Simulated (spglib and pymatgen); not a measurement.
A powder of Cs₂AlInF₆ is cubic.

Simulated powder pattern, Co Kα, λ = 1.79026 Å (kinematic, ideal powder, no thermal factors, no anomalous dispersion; the 18 strongest lines at most, above 1 %, up to 2θ = 90°):

```
2θ (°)  I/Imax (%)
------  ----------
19.48          3.9
22.53          3.5
32.07          100
37.80          8.7
39.55           12
45.99           32
50.39          7.7
51.79          3.3
57.17           35
60.99          2.5
67.07           18
70.59          1.6
71.74          2.1
76.29           21
79.65          1.2
80.76          2.8
85.16          5.9
```

Q: Assign Miller indices and find the cell.

A: With 1/d² = (h² + k² + l²)/a², the values of sin²θ stand in the ratios 3 : 4 : 8 : 11 : 12 : 16 : 19 : 20 : 24 : 27 : 32 : 35 : 36 : 40 : 43 : 44 : 48. Centring F, a = b = c = 9.1655 Å, α = β = γ = 90.00°. Lines: 19.48° (111), 22.53° (200), 32.07° (220), 37.80° (311), 39.55° (222), 45.99° (400), 50.39° (331), 51.79° (420), 57.17° (422), 60.99° (333)+(511), 67.07° (440), 70.59° (531), 71.74° (442)+(600), 76.29° (620), 79.65° (533), 80.76° (622), 85.16° (444). The structure behind the pattern has space group Fm-3m (No. 225); the lines alone need not fix it.

Structure: Materials Project mp-1112586, relaxed with DFT. Worked out with spglib and pymatgen to 0.01 Å.
